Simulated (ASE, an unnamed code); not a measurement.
Si (diamond structure), cell Si64, started from the crystal [in the CHGNet run: it stayed crystalline; mean temperature 846 K (target 840 K); density 2.21 g/cm³, volume +5 % from the start crystal's], 840 K. 6 frames were taken from MD with the machine-learned potential CHGNet 0.3.0 (ASE) and computed both with PBE run with the unnamed code and with the machine-learned potential CHGNet 0.3.0.

```yaml
plane_wave_cutoff: 420 eV
k-points: Γ only
Fermi-Dirac width: 0.072 eV
spin: not polarised; no spin-orbit coupling
```

The cell was prepared with CHGNet: settle: 800 steps of 2.0 fs, 840 K, Langevin with a Berendsen-type barostat every 10 steps; hold: 300 steps, 840 K, NVT (Langevin) at the mean cell. A crystal that survives a few picoseconds in a small periodic cell needn't be the stable phase at this temperature. On the run's last frame a denser k-mesh moved the forces by 0.072 eV/Å rms, the static pressure by -0.49 GPa and the free energy by -101 meV/atom, which is about how far such values are converged.

### Question
How well does the machine-learned potential reproduce the DFT forces, energies and pressure here?

### Answer

```json
{
  "rms force component in DFT": "1.22 eV/Å",
  "rms force difference, CHGNet less DFT": "0.475 eV/Å",
  "relative_force_difference": "39 %",
  "slope of CHGNet against DFT forces": "0.63",
  "rms_difference_of_relative_energies": "2.9 meV/atom",
  "spread of DFT energies over the frames": "4.7 meV/atom",
  "static pressure, CHGNet less DFT": "+0.76 GPa"
}
```
Forces are off by 39 % of their rms size. The potential was trained on another code's PBE and PBE+U relaxation paths of database crystals (MPtrj), so part of the difference is that of settings: a denser k-mesh moves the DFT forces of one frame by 0.072 eV/Å rms and its pressure by -0.49 GPa.
